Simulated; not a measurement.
Related cells compared by their work function (top / bottom face where they differ).

Cell A: a slab of TiN (rock salt, Fm-3m) cut along (100), 32 atoms, square cell of 6.01 Å (36.1 Å²), symmetry P4/nmm, 6.4 Å thick under 16 Å of vacuum, in-plane vectors held at the crystal's; planes from bottom to top: Ti4N4 × 4; all atoms within 0.5 Å of the crystal's sites, so no reconstruction; partly filled levels (a metallic host or states in the gap) with PBE; spin state with PBE: run without spin, k-point mesh 4×4×1.
```yaml
crystal:
  lattice:
    - [6.00621, 0.00000, 0.00000]
    - [0.00000, 6.00621, 0.00000]
    - [0.00000, 0.00000, 22.37055]
  atoms:
    - { symbol: Ti, position: [0.00000, 0.00000, 0.36377] }
    - { symbol: N, position: [0.25000, 0.25000, 0.35603] }
    - { symbol: N, position: [0.00000, 0.00000, 0.45106] }
    - { symbol: Ti, position: [0.25000, 0.25000, 0.45524] }
    - { symbol: Ti, position: [0.00000, 0.00000, 0.54476] }
    - { symbol: N, position: [0.25000, 0.25000, 0.54894] }
    - { symbol: N, position: [0.00000, 0.00000, 0.64397] }
    - { symbol: Ti, position: [0.25000, 0.25000, 0.63623] }
    - { symbol: Ti, position: [0.00000, 0.50000, 0.36377] }
    - { symbol: N, position: [0.25000, 0.75000, 0.35603] }
    - { symbol: N, position: [0.00000, 0.50000, 0.45106] }
    - { symbol: Ti, position: [0.25000, 0.75000, 0.45524] }
    - { symbol: Ti, position: [0.00000, 0.50000, 0.54476] }
    - { symbol: N, position: [0.25000, 0.75000, 0.54894] }
    - { symbol: N, position: [0.00000, 0.50000, 0.64397] }
    - { symbol: Ti, position: [0.25000, 0.75000, 0.63623] }
    - { symbol: Ti, position: [0.50000, 0.00000, 0.36377] }
    - { symbol: N, position: [0.75000, 0.25000, 0.35603] }
    - { symbol: N, position: [0.50000, 0.00000, 0.45106] }
    - { symbol: Ti, position: [0.75000, 0.25000, 0.45524] }
    - { symbol: Ti, position: [0.50000, 0.00000, 0.54476] }
    - { symbol: N, position: [0.75000, 0.25000, 0.54894] }
    - { symbol: N, position: [0.50000, 0.00000, 0.64397] }
    - { symbol: Ti, position: [0.75000, 0.25000, 0.63623] }
    - { symbol: Ti, position: [0.50000, 0.50000, 0.36377] }
    - { symbol: N, position: [0.75000, 0.75000, 0.35603] }
    - { symbol: N, position: [0.50000, 0.50000, 0.45106] }
    - { symbol: Ti, position: [0.75000, 0.75000, 0.45524] }
    - { symbol: Ti, position: [0.50000, 0.50000, 0.54476] }
    - { symbol: N, position: [0.75000, 0.75000, 0.54894] }
    - { symbol: N, position: [0.50000, 0.50000, 0.64397] }
    - { symbol: Ti, position: [0.75000, 0.75000, 0.63623] }
```

Cell B: a slab of TiN (rock salt, Fm-3m) cut along (100), 33 atoms, square cell of 6.01 Å (36.1 Å²), symmetry P4mm, 8.6 Å thick under 16 Å of vacuum, in-plane vectors held at the crystal's; planes from bottom to top: Ti4N4 × 3 | Ti3N4 | Ti | O; added, foreign or displaced atoms, above the top plane: O bound to 1 Ti at 1.64 Å; partly filled levels (a metallic host or states in the gap) with PBE; spin state with PBE: run without spin, k-point mesh 4×4×1.
```xyz
33
Lattice="6.0062 0.0000 0.0000 0.0000 6.0062 0.0000 0.0000 0.0000 24.6001" Properties=species:S:1:pos:R:3 pbc="T T T"
Ti    -0.0004    -0.0004     8.1180
N      1.5016     1.5016     7.9007
N      0.0028     0.0028    10.0846
Ti     1.5016     1.5016    10.0893
Ti     0.0380     0.0380    12.1941
N      1.5016     1.5016    12.2317
N     -0.0195    -0.0195    14.3589
Ti     1.5016     1.5016    14.8662
Ti    -0.0004     3.0035     8.1180
N      1.5016     4.5047     7.9575
N      0.0028     3.0003    10.0846
Ti     1.5016     4.5047    10.1988
Ti     0.0380     2.9651    12.1941
N      1.5016     4.5047    12.2741
N     -0.0195     3.0226    14.3589
Ti     1.5016     4.5047    14.2372
Ti     3.0035    -0.0004     8.1180
N      4.5047     1.5016     7.9575
N      3.0003     0.0028    10.0846
Ti     4.5047     1.5016    10.1988
Ti     2.9651     0.0380    12.1941
N      4.5047     1.5016    12.2741
N      3.0226    -0.0195    14.3589
Ti     4.5047     1.5016    14.2372
Ti     3.0035     3.0035     8.1180
N      4.5047     4.5047     7.9320
N      3.0003     3.0003    10.0846
Ti     4.5047     4.5047    10.1302
Ti     2.9651     2.9651    12.1941
N      4.5047     4.5047    12.2884
N      3.0226     3.0226    14.3589
Ti     4.5047     4.5047    14.2311
O      1.5016     1.5016    16.5017
```

Cell C: a slab of TiN (rock salt, Fm-3m) cut along (100), 9 atoms, square cell of 3.00 Å (9.0 Å²), symmetry P4mm, 8.6 Å thick under 16 Å of vacuum, in-plane vectors held at the crystal's; planes from bottom to top: TiN × 3 | N | Ti | O; added, foreign or displaced atoms, above the top plane: O bound to 1 Ti at 1.60 Å; partly filled levels (a metallic host or states in the gap) with PBE; spin state with PBE: run without spin, k-point mesh 10×10×1.
```xyz
9
Lattice="3.0031 0.0000 0.0000 0.0000 3.0031 0.0000 0.0000 0.0000 24.6001" Properties=species:S:1:pos:R:3 pbc="T T T"
Ti     0.0000     0.0000     8.0026
N      1.5016     1.5016     7.8539
N      0.0000     0.0000    10.0221
Ti     1.5016     1.5016    10.0247
Ti     0.0000     0.0000    12.3945
N      1.5016     1.5016    12.1544
N      0.0000     0.0000    14.2858
Ti     1.5016     1.5016    14.8727
O      1.5016     1.5016    16.4716
```

All numbers come from an electronic-structure code, plane waves with PAW, the program's default PAW set, cutoff 420 eV, 500 eV for r2SCAN. The structures are at rest with PBE, within the held lattices; other levels are single points on them. Neutral cells; Fermi-Dirac smearing of at most 0.05 eV in the solids, energies taken to zero width. The lattices are those relaxed with PBE, so at other levels the solids can be strained, which adds to the spread. Larger cells are relaxed from a start prepared with the learned potential CHGNet, on a coarser mesh till forces fall under 0.03 eV/Å, which some starts already meet. No structure search was made; lower ones may exist. Values are for these cell sizes. A dispersion term ran beside these levels; it doesn't touch the electrons. Vacuum level less Fermi level; the slabs are metallic.

Question: Give the work function (top / bottom face where they differ) (eV) at the level r2SCAN, cell by cell.

Answer: 
```csv
cell,r2SCAN
A,2.74
B,5.52 / 2.81
C,9.66 / 2.73
```

With r2SCAN the top face's value is lowest for A and highest for C.

Question: Does the picture change with the functional?

Answer: 
```
system          PBE
------  -----------
A              2.83
B       5.49 / 2.90
C       9.39 / 2.84
```

With PBE the top face's value is lowest for A and highest for C.
